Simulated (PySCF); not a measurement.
Gas-phase reaction: Ga2O + 5 H2O ⇌ 2 Ga(OH)3 + 4 H

Method: PySCF energies plus ideal-gas RRHO corrections (1 bar). † marks an energy on the PBE0/def2-TZVP geometry and frequencies. MP2 freezes the core. Open shells (unrestricted): H (multiplicity 2); the rest are closed-shell singlets. B3LYP is the form with VWN-RPA correlation. Ga: all electrons, no relativistic terms. Ga(OH)3: computed as isolated molecules; such fragments, hydroxides, amides, oligomers or adducts are transient or little studied in the gas. MP2 isn't extrapolated to the basis-set limit; its ΔH°(298 K) is 504.6 kJ in def2-SVP and 574.7 kJ in def2-TZVPP. The harmonic model lacks anharmonicity and excited electronic states, which grow with temperature; levels with a mode under 35 cm⁻¹ are left out. Soft modes under 120 cm⁻¹ make the harmonic entropy rough for Ga2O.

ΔH° and ΔS° at 298 K: B3LYP/def2-TZVP† 718 kJ, -139 J/K; M06-2X/def2-TZVP† 599 kJ, -139 J/K; MP2/def2-TZVPP† 575 kJ, -139 J/K.

Task: With the heat capacities included, give log10 K (1 bar) at 500, 1000, 1400, 1600, 1800 K from B3LYP/def2-TZVP†, M06-2X/def2-TZVP†, MP2/def2-TZVPP†.

Result: 
| T (K) | B3LYP/def2-TZVP† | M06-2X/def2-TZVP† | MP2/def2-TZVPP† |
|---|---|---|---|
| 500 | -81.9 | -69.5 | -66.9 |
| 1000 | -42.9 | -36.7 | -35.4 |
| 1400 | -31.2 | -26.7 | -25.8 |
| 1600 | -27.4 | -23.5 | -22.7 |
| 1800 | -24.4 | -21.0 | -20.2 |
